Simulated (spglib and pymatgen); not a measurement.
Space group P6₃/mmc (No. 194); a = b = 8.567 Å, c = 5.320 Å, α = β = 90.00°, γ = 120.00°

```
atom  site  symmetry       x       y       z
----  ----  --------  ------  ------  ------
V       2c      -6m2  0.3333  0.6667  0.2500
V       2a      -3m.  0.0000  0.0000  0.0000
Cu      6g     .2/m.  0.5000  0.5000  0.5000
Sb      6h       mm2  0.1555  0.3111  0.2500
Sb      2d      -6m2  0.6667  0.3333  0.2500
```

All Sb atoms are moved by 0.15 Å along [110], the rest is kept.

Task: Which space group has the crystal after this change?

Result: Orthorhombic, point group mm2 (order 4, from 24), Pearson symbol oS36. Sites in one of the equivalent settings:

Space group Ama2 (No. 40); a = 5.320 Å, b = 14.838 Å, c = 8.567 Å, α = β = γ = 90.00°

```
atom  site  symmetry       x       y       z
----  ----  --------  ------  ------  ------
V       4b       m..  0.2500  0.3333  0.0000
V       4a       ..2  0.0000  0.0000  0.0000
Cu      4a       ..2  0.0000  0.0000  0.5000
Cu      8c         1  0.0000  0.2500  0.2500
Sb      4b       m..  0.2500  0.1555  0.0175
Sb      4b       m..  0.7500  0.0778  0.2508
Sb      4b       m..  0.2500  0.4222  0.2842
Sb      4b       m..  0.2500  0.1667  0.5175
```

Structure: Materials Project mp-1188322, relaxed with DFT. Worked out with spglib and pymatgen to 0.01 Å.
